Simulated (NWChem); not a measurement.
Molecule: CH5InS2; SMILES [CH3][In]([SH])[SH]

```xyz
9

In     0.2743     0.0096    -0.0010
C      2.4250     0.0268     0.0019
H      2.8038    -0.5951    -0.8214
H      2.7918    -0.3810     0.9548
H      2.7891     1.0561    -0.1176
S     -1.0917    -1.9816     0.0008
H     -0.0327    -2.8217    -0.0033
S     -1.0410     2.0281     0.0005
H     -2.2208     1.3692     0.0056
```
Atoms are numbered in this order, from 1.

Results from NWChem. Medium grid unless said otherwise, to which SCAN and Minnesota functionals are sensitive. Geometry: optimised at PBE0/def2-SVP. Not confirmed as a minimum by frequencies. def2 effective core potentials on In; no spin-orbit coupling. Hybrids' shares of exact exchange are those that their runs print; pure functionals count as 0. The functionals differ in more than this share.

```
row                 share of exact exchange  highest occupied level (eV)
------------------  -----------------------  ---------------------------
PBE/def2-SVP                           0.00                        -5.80
BLYP/def2-SVP                          0.00                        -5.57
B3LYP/def2-SVP                         0.20                     withheld
r2SCAN0/def2-SVP                       0.25                        -7.24
BHandHLYP/def2-SVP                     0.50                        -8.05
```

Problem. Fit a straight line of the last column on the one before it, predict the withheld value, and compare with the run.

Solution. 
1. Means of the 4 shown rows: x = 0.188, y = -6.665. Slope Σ(x − x̄)(y − ȳ)/Σ(x − x̄)² = -0.8363/0.1719 = -4.865; intercept -5.753.
2. The shown rows scatter about the line by 0.178 (root mean square); the largest residual is -0.27, at r2SCAN0/def2-SVP.
3. At x = 0.20 (B3LYP/def2-SVP; inside the shown range) the line gives -6.73.
4. The run gives -6.72, +0.01 from the line, 0.1 times the scatter.
